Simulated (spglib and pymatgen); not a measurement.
Film: Rb2NaTmCl6, Fm-3m (No. 225), a = b = c = 10.7203 Å, α = β = γ = 90.00°.

Substrate: CaF2, Fm-3m (No. 225), a = b = c = 5.5160 Å, α = β = γ = 90.00°; face (111).

### Question
How well do low-index faces of Rb2NaTmCl6 match CaF2 (111)? Give a small common cell within about 3 % in length and 1 % in angle.

### Answer
One answer among several that fit: lattice matching after Zur and McGill, cells up to 250 Å², about 3 % in length and 1 % in angle, strain as put on the film; geometry alone, chemistry at the interface ignored.

```
film face  film meshes  substrate meshes  area (Å²)  side 1 (Å)  side 2 (Å)  angle (°)  strain 1 (%)  strain 2 (%)
---------  -----------  ----------------  ---------  ----------  ----------  ---------  ------------  ------------
(001)             none                 –          –           –           –          –             –             –
(110)             none                 –          –           –           –          –             –             –
(111)                1                 4       52.7        7.80        7.80       60.0          +2.9          +2.9
(211)             none                 –          –           –           –          –             –             –
```

CaF2: Structure: Materials Project mp-2741, relaxed with DFT.

Structure: Materials Project mp-567498, relaxed with DFT. By spglib and pymatgen, symprec 0.01 Å.
